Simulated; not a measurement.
# N on Rh(111): change of the work function, part 2 of 4

How does N on the fcc site change the work function of Rh(111) as the layer fills?

Plane-wave DFT, PBE, built-in PAW.

So far, work function, upper face (eV): step 2 (the clean slab) 5.17.

**3. Adsorbate added, k-mesh 4×4×1, coverage 0.111 ML**

System of this step: Rh36N (N/Rh(111)). The cell holds 37 atoms: 36 Rh and 1 N. Its edges and angles: a = 8.061 Å, b = 8.061 Å, c = 26.125 Å, α = 90.0°, β = 90.0°, γ = 60.0°. Vacuum lies along c.

The clean slab as it ended is repeated in the plane and the adsorbate is set on one face; the cell's size fixes the coverage, and the k-mesh shrinks with it to keep the sampling density about even. Adsorbate and upper layers relax, since the dipole depends on the height.

File input.yaml:

```yaml
crystal:
  lattice:
    - [8.0610173054, -1.0e-10, 0.0]
    - [4.0305086528, 6.9810457668, 0.0]
    - [0.0, 0.0, 26.1251101025]
  atoms:
    - { symbol: Rh, position: [0.0, 0.0, 0.3444961558] }
    - { symbol: Rh, position: [0.1111111111, 0.1111111111, 0.4284740228] }
    - { symbol: Rh, position: [0.2222222222, 0.2222222222, 0.5123074314] }
    - { symbol: Rh, position: [0.0, 0.0, 0.5961242043] }
    - { symbol: Rh, position: [0.0, 0.3333333333, 0.3444961558] }
    - { symbol: Rh, position: [0.1111111111, 0.4444444444, 0.4284740228] }
    - { symbol: Rh, position: [0.2222222222, 0.5555555556, 0.5123074314] }
    - { symbol: Rh, position: [0.0, 0.3333333333, 0.5961242043] }
    - { symbol: Rh, position: [0.0, 0.6666666667, 0.3444961558] }
    - { symbol: Rh, position: [0.1111111111, 0.7777777778, 0.4284740228] }
    - { symbol: Rh, position: [0.2222222222, 0.8888888889, 0.5123074314] }
    - { symbol: Rh, position: [0.0, 0.6666666667, 0.5961242043] }
    - { symbol: Rh, position: [0.3333333333, 0.0, 0.3444961558] }
    - { symbol: Rh, position: [0.4444444444, 0.1111111111, 0.4284740228] }
    - { symbol: Rh, position: [0.5555555556, 0.2222222222, 0.5123074314] }
    - { symbol: Rh, position: [0.3333333333, 0.0, 0.5961242043] }
    - { symbol: Rh, position: [0.3333333333, 0.3333333333, 0.3444961558] }
    - { symbol: Rh, position: [0.4444444444, 0.4444444444, 0.4284740228] }
    - { symbol: Rh, position: [0.5555555556, 0.5555555556, 0.5123074314] }
    - { symbol: Rh, position: [0.3333333333, 0.3333333333, 0.5961242043] }
    - { symbol: Rh, position: [0.3333333333, 0.6666666667, 0.3444961558] }
    - { symbol: Rh, position: [0.4444444444, 0.7777777778, 0.4284740228] }
    - { symbol: Rh, position: [0.5555555556, 0.8888888889, 0.5123074314] }
    - { symbol: Rh, position: [0.3333333333, 0.6666666667, 0.5961242043] }
    - { symbol: Rh, position: [0.6666666667, 0.0, 0.3444961558] }
    - { symbol: Rh, position: [0.7777777778, 0.1111111111, 0.4284740228] }
    - { symbol: Rh, position: [0.8888888889, 0.2222222222, 0.5123074314] }
    - { symbol: Rh, position: [0.6666666667, 0.0, 0.5961242043] }
    - { symbol: Rh, position: [0.6666666667, 0.3333333333, 0.3444961558] }
    - { symbol: Rh, position: [0.7777777778, 0.4444444444, 0.4284740228] }
    - { symbol: Rh, position: [0.8888888889, 0.5555555556, 0.5123074314] }
    - { symbol: Rh, position: [0.6666666667, 0.3333333333, 0.5961242043] }
    - { symbol: Rh, position: [0.6666666667, 0.6666666667, 0.3444961558] }
    - { symbol: Rh, position: [0.7777777778, 0.7777777778, 0.4284740228] }
    - { symbol: Rh, position: [0.8888888889, 0.8888888889, 0.5123074314] }
    - { symbol: Rh, position: [0.6666666667, 0.6666666667, 0.5961242043] }
    - { symbol: "N", position: [0.1111111111, 0.1111111111, 0.6555038442] }
kpoints:
  mp_grid: { grid: [4, 4, 1] }
hamiltonian:
  xc: pbe
scf:
  occupations: { method: fermi_dirac, width: 0.1 }
  convergence: { dr2_threshold: 1.0e-08 }
efield:
  axis: 3
  dipole_correction: true
  ramp_position: 0.97
  ramp_width: 0.06
relax:
  f_tol: 0.02
  max_steps: 60
  constraints:
    - { sites: [0, 1, 4, 5, 8, 9, 12, 13, 16, 17, 20, 21, 24, 25, 28, 29, 32, 33] }
output:
  write_potential: true
  write_density: true
  volumetric_format: npy
```

Run with:

```console
$ dft run input.yaml --threads 4 --pin off --max-ram 16384MiB --backend cpu --events-out ev --progress --plain --runs-dir out
```

Numbers of over 12 decimals in the logs are rounded to 6 here.

The program printed:

```text
[...]
Crystal: 37 atoms, lattice volume = 1470.173 Å³
Basis set: ecut = 420 eV, 28893 PW (Γ), exchange–correlation on 108×108×360 points (8 copies of the dense FFT grid, shifted against one another)
Bands: 371, of which v1, the nominal top of the filled ones, is band 309 counted from 1 (308 counted from 0)
Symmetry: 6 space group operations
[...]
k-points: 4 of 16 (time reversal used)
[...]
SCF iter   1: F=—  HF=-230873.369672 eV  |F-HF|=—  |Δ(HF+E_count)|=         —  Δρ=4.32e-3  dr2=1.53e0  ethr=1.77e-3  p=-0.135 e·Å  D=-1.66e-2 V/Å  ΔV_dip=0.43 eV  dr2_dipole=5.36e-1  V_vac-E_F(+/−)=5.45/5.02 eV  ⟨swp⟩=7.5  Hψ=6390  notcnv=0  defer=35
[...]
SCF iter  10: F=-230873.368762 eV  HF=-230873.368762 eV  |F-HF|=7.34e-8  |Δ(HF+E_count)|=   6.24e-8  Δρ=3.82e-7  dr2=4.13e-9  ethr=1.62e-12  p=-0.158 e·Å  D=-1.95e-2 V/Å  ΔV_dip=0.51 eV  dr2_dipole=3.77e-11  V_vac-E_F(+/−)=5.67/5.16 eV  ⟨swp⟩=9.5  Hψ=10431  notcnv=0
SCF 1 converged in 10 iterations: F = -230873.368762 eV  dr2 = 4.13e-9
[...]
relax step   1: F+E_penalty+E_count = -230873.36876204 eV  Δ(F+E_penalty+E_count) = +0.000e0 eV  max|allowed force component| = 4.262e0 eV/Å  Δτ_max = 0.0000 Å  (10 SCF iters, accepted)
[...]
SCF iter  10: F=-230874.411954 eV  HF=-230874.411954 eV  |F-HF|=8.08e-8  |Δ(HF+E_count)|=   1.22e-7  Δρ=5.54e-7  dr2=4.89e-9  ethr=1.62e-12  p=-0.107 e·Å  D=-1.32e-2 V/Å  ΔV_dip=0.35 eV  dr2_dipole=7.42e-12  V_vac-E_F(+/−)=5.50/5.16 eV  ⟨swp⟩=10.0  Hψ=10119  notcnv=0
SCF 2 converged in 10 iterations: F = -230874.411954 eV  dr2 = 4.89e-9
[...]
relax step   2: F+E_penalty+E_count = -230874.41195421 eV  Δ(F+E_penalty+E_count) = -1.043e0 eV  max|allowed force component| = 2.101e0 eV/Å  Δτ_max = 0.1958 Å  (10 SCF iters, accepted)
SCF iter   1: F=—  HF=-230874.641044 eV  |F-HF|=—  |Δ(HF+E_count)|=         —  Δρ=5.43e-3  dr2=2.93e-1  ethr=4.71e-4  p=-0.107 e·Å  D=-1.32e-2 V/Å  ΔV_dip=0.35 eV  dr2_dipole=1.71e-2  V_vac-E_F(+/−)=5.50/5.15 eV  ⟨swp⟩=5.0  Hψ=4142  notcnv=0  defer=73
[...]
SCF iter  10: F=-230874.589409 eV  HF=-230874.589409 eV  |F-HF|=8.27e-8  |Δ(HF+E_count)|=   2.43e-7  Δρ=4.31e-7  dr2=4.16e-9  ethr=1.62e-12  p=-0.065 e·Å  D=-8.03e-3 V/Å  ΔV_dip=0.21 eV  dr2_dipole=2.96e-12  V_vac-E_F(+/−)=5.36/5.15 eV  ⟨swp⟩=9.0  Hψ=10093  notcnv=0
SCF 3 converged in 10 iterations: F = -230874.589409 eV  dr2 = 4.16e-9
[...]
relax step   3: F+E_penalty+E_count = -230874.58940883 eV  Δ(F+E_penalty+E_count) = -1.775e-1 eV  max|allowed force component| = 7.280e-1 eV/Å  Δτ_max = 0.1613 Å  (10 SCF iters, accepted)
[...]
relax step   4: F+E_penalty+E_count = -230874.62596425 eV  Δ(F+E_penalty+E_count) = -3.656e-2 eV  max|allowed force component| = 7.958e-2 eV/Å  Δτ_max = 0.0320 Å  (9 SCF iters, accepted)
SCF iter   1: F=—  HF=-230874.627111 eV  |F-HF|=—  |Δ(HF+E_count)|=         —  Δρ=8.34e-4  dr2=9.28e-3  ethr=2.16e-5  p=-0.070 e·Å  D=-8.62e-3 V/Å  ΔV_dip=0.23 eV  dr2_dipole=2.34e-3  V_vac-E_F(+/−)=5.38/5.15 eV  ⟨swp⟩=2.0  Hψ=2575  notcnv=0  defer=73
[...]
SCF iter   8: F=-230874.627891 eV  HF=-230874.627891 eV  |F-HF|=5.25e-8  |Δ(HF+E_count)|=   1.51e-7  Δρ=4.55e-7  dr2=4.60e-9  ethr=1.62e-12  p=-0.068 e·Å  D=-8.33e-3 V/Å  ΔV_dip=0.22 eV  dr2_dipole=1.64e-12  V_vac-E_F(+/−)=5.37/5.15 eV  ⟨swp⟩=9.8  Hψ=10011  notcnv=0
SCF 5 converged in 8 iterations: F = -230874.627891 eV  dr2 = 4.60e-9
relax step   5: F+E_penalty+E_count = -230874.62789102 eV  Δ(F+E_penalty+E_count) = -1.927e-3 eV  max|allowed force component| = 1.638e-2 eV/Å  Δτ_max = 0.0205 Å  (8 SCF iters, accepted)
NSCF: frozen V_eff on 4 k-points
[...]
SCF converged after 8 iterations
Free energy (F): -230874.627891 eV
[...]
Internal energy: -230872.695749 eV  (E = F + TS)
E sigma→0 (E₀):  -230873.661820 eV
Entropy (-TS):   -1.932142 eV (-52.220 meV/atom)
Fermi energy:    4.127317 eV
Dipole field:    D = -0.008329 V/Å  (p = -0.067671 e·Å, saw-weighted, corrected)
Work function:   Φ+ = 5.3684 eV   Φ− = 5.1508 eV
[...]
--- Forces (eV/Å), atoms counted from 1 ---
  atom   1  Rh     0.01060867     0.00612492     0.02345710
  atom   2  Rh     0.00000000    -0.00000000     0.00272170
  atom   3  Rh    -0.00127146    -0.00073407     0.00152058
  atom   4  Rh     0.00015549     0.00008977     0.01099750
  atom   5  Rh    -0.00000000    -0.01224984     0.02345710
  atom   6  Rh    -0.05788466     0.00696142     0.01768978
  atom   7  Rh     0.00293709    -0.00169573    -0.00231859
  atom   8  Rh    -0.00000000    -0.00017955     0.01099750
  atom   9  Rh     0.03344098    -0.01930716     0.09598516
  atom  10  Rh    -0.03497110     0.04664888     0.01768978
  atom  11  Rh     0.00000000     0.00146815     0.00152058
  atom  12  Rh     0.00760829    -0.00439265    -0.00361379
  atom  13  Rh    -0.01060867     0.00612492     0.02345710
  atom  14  Rh    -0.02291357    -0.05361030     0.01768978
  atom  15  Rh     0.00000000     0.00339146    -0.00231859
  atom  16  Rh    -0.00015549     0.00008977     0.01099750
  atom  17  Rh     0.00897484     0.00518163    -0.00637663
  atom  18  Rh     0.00000000     0.00000000    -0.05383396
  atom  19  Rh    -0.00293709    -0.00169573    -0.00231859
  atom  20  Rh     0.00724318     0.00418185    -0.00300719
  atom  21  Rh    -0.00000000    -0.01036326    -0.00637663
  atom  22  Rh     0.03497110     0.04664888     0.01768978
  atom  23  Rh     0.00012621    -0.00007287     0.00345482
  atom  24  Rh    -0.00000000    -0.00836370    -0.00300719
  atom  25  Rh     0.00000000     0.03861431     0.09598516
  atom  26  Rh     0.02291357    -0.05361030     0.01768978
  atom  27  Rh     0.00127146    -0.00073407     0.00152058
  atom  28  Rh     0.00000000     0.00878529    -0.00361379
  atom  29  Rh    -0.00897484     0.00518163    -0.00637663
  atom  30  Rh     0.05788466     0.00696142     0.01768978
  atom  31  Rh     0.00000000     0.00014574     0.00345482
  atom  32  Rh    -0.00724318     0.00418185    -0.00300719
  atom  33  Rh    -0.03344098    -0.01930716     0.09598516
  atom  34  Rh     0.00000000     0.00000000    -0.39898196
  atom  35  Rh    -0.00012621    -0.00007287     0.00345482
  atom  36  Rh    -0.00760829    -0.00439265    -0.00361379
  atom  37  N     -0.00000000     0.00000000    -0.01637769
  max |Σ_I F_I| component: 3.64e-5 eV/Å
--- Band table (eV) ---
  k-point 0: bands = [... 305 lower, 4.0074, 4.0081, 4.0556, 4.0556, 4.0769, 4.0769, 4.1037, 4.1243, ... 58 higher]
  k-point 1: bands = [... 305 lower, 4.0400, 4.0883, 4.0955, 4.1194, 4.1832, 4.1994, 4.2248, 4.2427, ... 58 higher]
  k-point 2: bands = [... 305 lower, 4.0391, 4.0930, 4.1295, 4.2129, 4.2452, 4.2704, 4.2804, 4.2927, ... 58 higher]
  k-point 3: bands = [... 305 lower, 4.0345, 4.1199, 4.1745, 4.2082, 4.2462, 4.2589, 4.3064, 4.3377, ... 58 higher]
--- Relaxed structure (5 steps of the walk, 5 accepted, 0 SCFs on fresh bases) ---
  F+E_penalty+E_count = -230874.62789102 eV   max|allowed force component| = 1.638e-2 eV/Å
  atoms:
    - { symbol: Rh, position: [1.1111113280699718e-11, 1.1111113280699718e-11, 0.344496] }
    - { symbol: Rh, position: [0.111111, 0.111111, 0.428474] }
    - { symbol: Rh, position: [0.221930, 0.221930, 0.512058] }
    - { symbol: Rh, position: [-0.00201662, -0.00201662, 0.601190] }
    - { symbol: Rh, position: [1.1111112030448567e-11, 0.333333, 0.344496] }
    - { symbol: Rh, position: [0.111111, 0.444444, 0.428474] }
    - { symbol: Rh, position: [0.221086, 0.556123, 0.512025] }
    - { symbol: Rh, position: [-0.00201662, 0.337367, 0.601190] }
    - { symbol: Rh, position: [-2.2222168549745902e-11, 0.666667, 0.344496] }
    - { symbol: Rh, position: [0.111111, 0.777778, 0.428474] }
    - { symbol: Rh, position: [0.221930, 0.889474, 0.512058] }
    - { symbol: Rh, position: [0.000795037, 0.666269, 0.595901] }
    - { symbol: Rh, position: [0.333333, 1.1111113280699718e-11, 0.344496] }
    - { symbol: Rh, position: [0.444444, 0.111111, 0.428474] }
    - { symbol: Rh, position: [0.556123, 0.221086, 0.512025] }
    - { symbol: Rh, position: [0.337367, -0.00201662, 0.601190] }
    - { symbol: Rh, position: [0.333333, 0.333333, 0.344496] }
    - { symbol: Rh, position: [0.444444, 0.444444, 0.428474] }
    - { symbol: Rh, position: [0.556123, 0.556123, 0.512025] }
    - { symbol: Rh, position: [0.336517, 0.336517, 0.595596] }
    - { symbol: Rh, position: [0.333333, 0.666667, 0.344496] }
    - { symbol: Rh, position: [0.444444, 0.777778, 0.428474] }
    - { symbol: Rh, position: [0.554899, 0.889217, 0.512568] }
    - { symbol: Rh, position: [0.336517, 0.660300, 0.595596] }
    - { symbol: Rh, position: [0.666667, -2.2222204306928896e-11, 0.344496] }
    - { symbol: Rh, position: [0.777778, 0.111111, 0.428474] }
    - { symbol: Rh, position: [0.889474, 0.221930, 0.512058] }
    - { symbol: Rh, position: [0.666269, 0.000795037, 0.595901] }
    - { symbol: Rh, position: [0.666667, 0.333333, 0.344496] }
    - { symbol: Rh, position: [0.777778, 0.444444, 0.428474] }
    - { symbol: Rh, position: [0.889217, 0.554899, 0.512568] }
    - { symbol: Rh, position: [0.660300, 0.336517, 0.595596] }
    - { symbol: Rh, position: [0.666667, 0.666667, 0.344496] }
    - { symbol: Rh, position: [0.777778, 0.777778, 0.428474] }
    - { symbol: Rh, position: [0.889217, 0.889217, 0.512568] }
    - { symbol: Rh, position: [0.666269, 0.666269, 0.595901] }
    - { symbol: N, position: [0.111111, 0.111111, 0.641943] }
```

Elapsed: 10 min, on 4 threads of Arm Neoverse V1, shared host; peak memory 9.1 GiB.

This run has no spin polarisation although its electron count is odd.

Relaxation path:

| step | energy less that of the first step (eV) | largest force component (eV/Å) |
| --- | --- | --- |
| 1 | 0.0000 | 4.2621 |
| 2 | -1.0432 | 2.1012 |
| 3 | -1.2206 | 0.7280 |
| 4 | -1.2572 | 0.0796 |
| 5 | -1.2591 | 0.0164 |

The run keeps the 6 symmetry operations that it works with, so distortions that break them were not tested.

The atoms that moved most (Å):

| atom | dx | dy | dz | length |
| --- | --- | --- | --- | --- |
| N37 | 0.000 | 0.000 | -0.354 | 0.354 |
| Rh4 | -0.024 | -0.014 | 0.132 | 0.135 |
| Rh16 | 0.024 | -0.014 | 0.132 | 0.135 |
| Rh8 | 0.000 | 0.028 | 0.132 | 0.135 |
| Rh32 | -0.038 | 0.022 | -0.014 | 0.047 |
| Rh24 | 0.000 | -0.044 | -0.014 | 0.047 |
| Rh20 | 0.038 | 0.022 | -0.014 | 0.047 |
| Rh7 | -0.007 | 0.004 | -0.007 | 0.011 |

Final coordinates:

```xyz
37
Lattice="8.0610 0.0000 0.0000 4.0305 6.9810 0.0000 0.0000 0.0000 26.1251" Properties=species:S:1:pos:R:3
Rh    0.0000    0.0000    9.0000
Rh    1.3435    0.7757   11.1939
Rh    2.6835    1.5493   13.3776
Rh   -0.0244   -0.0141   15.7062
Rh    1.3435    2.3270    9.0000
Rh    2.6870    3.1027   11.1939
Rh    4.0236    3.8823   13.3767
Rh    1.3435    2.3552   15.7062
Rh    2.6870    4.6540    9.0000
Rh    4.0305    5.4297   11.1939
Rh    5.3740    6.2095   13.3776
Rh    2.6918    4.6513   15.5680
Rh    2.6870    0.0000    9.0000
Rh    4.0305    0.7757   11.1939
Rh    5.3740    1.5434   13.3767
Rh    2.7114   -0.0141   15.7062
Rh    4.0305    2.3270    9.0000
Rh    5.3740    3.1027   11.1939
Rh    6.7244    3.8823   13.3767
Rh    4.0690    2.3492   15.5600
Rh    5.3740    4.6540    9.0000
Rh    6.7175    5.4297   11.1939
Rh    8.0570    6.2077   13.3909
Rh    5.3740    4.6096   15.5600
Rh    5.3740    0.0000    9.0000
Rh    6.7175    0.7757   11.1939
Rh    8.0646    1.5493   13.3776
Rh    5.3740    0.0056   15.5680
Rh    6.7175    2.3270    9.0000
Rh    8.0610    3.1027   11.1939
Rh    9.4045    3.8738   13.3909
Rh    6.6790    2.3492   15.5600
Rh    8.0610    4.6540    9.0000
Rh    9.4045    5.4297   11.1939
Rh   10.7520    6.2077   13.3909
Rh    8.0562    4.6513   15.5680
N     1.3435    0.7757   16.7708
```

This step gave:

```
energy at zero smearing        : -230873.6618 eV
work function, upper face      : 5.368 eV
work function, lower face      : 5.151 eV
dipole along the normal        : -0.06767 e·Å
step between the vacuum levels : 0.2176 eV
```

Running mean over 2.194 Å of the planar mean; the ramp of the sawtooth is left out. Table of electron's electrostatic potential energy less the Fermi level by z:

| z (Å) | electron's electrostatic potential energy less the Fermi level (eV) |
| --- | --- |
| 3.5 | 5.15 |
| 4.0 | 5.15 |
| 4.5 | 5.15 |
| 5.0 | 5.15 |
| 5.5 | 5.13 |
| 6.0 | 5.08 |
| 6.5 | 4.89 |
| 7.0 | 4.14 |
| 7.5 | 0.951 |
| 8.0 | -5.58 |
| 8.5 | -11.0 |
| 9.0 | -12.7 |
| 9.5 | -13.0 |
| 10.0 | -13.1 |
| 10.5 | -13.1 |
| 11.0 | -13.2 |
| 11.5 | -13.3 |
| 12.0 | -13.3 |
| 12.5 | -13.3 |
| 13.0 | -13.3 |
| 13.5 | -13.2 |
| 14.0 | -12.9 |
| 14.5 | -12.6 |
| 15.0 | -12.7 |
| 15.5 | -13.0 |
| 16.0 | -12.2 |
| 16.5 | -7.64 |
| 17.0 | -0.852 |
| 17.5 | 3.35 |
| 18.0 | 4.76 |
| 18.5 | 5.23 |
| 19.0 | 5.34 |
| 19.5 | 5.36 |
| 20.0 | 5.37 |
| 20.5 | 5.37 |
| 21.0 | 5.37 |
| 21.5 | 5.37 |
| 22.0 | 5.37 |
| 22.5 | 5.37 |
| 23.0 | 5.37 |

The relaxation took 5 steps and lowered the energy by 1.3 eV; the largest force on the free atoms ends at 0.016 eV/Å.

The covered face has 5.37 eV, +0.20 eV against the clean one; the bare back face has moved by -0.02 eV, a measure of how thin the slab is.

[end of part 2 of 4]

[Logs are printed without paths, hosts, clocks, repeated set-up lines and the standing remarks that a program may print on its own settings, such as how far it seeks lower states.]

[Hosts, paths, dates, database ids (printed as entryN), source tags and the programs' standing remarks are cut or masked in the printed files.]

[Maps of the electrostatic potential energy from the program leave out the sawtooth potential of an applied field or a dipole correction, so their vacuum need not be flat; planar profiles and work functions include it.]
